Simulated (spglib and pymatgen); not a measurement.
Gd₄Si₂Ni₂Bi: orthorhombic, a = 11.3365 Å, b = 4.2154 Å, c = 16.8417 Å, α = 90.00°, β = 90.00°, γ = 90.00°.

Q: Give the spacings of the planes (2 -2 1) and (313) and the angle between them.

A: d(2 -2 1) = 1.962 Å, d(313) = 2.515 Å, angle between normals 105.8°; both lie in the zone [-7 -3 8].

Q: Give the spacings of the planes (012) and (3 -2 2) and the angle between them.

A: d(012) = 3.770 Å, d(3 -2 2) = 1.798 Å, angle between normals 131.9°; both lie in the zone [2 2 -1].

Q: Compute d for (1 -2 3) and (2 3 -2) and their interplanar angle.

A: d(1 -2 3) = 1.944 Å, d(2 3 -2) = 1.346 Å, angle between normals 153.9°; both lie in the zone [-5 8 7].

Structure: Materials Project mp-1213412, relaxed with DFT. By spglib and pymatgen, symprec 0.01 Å.
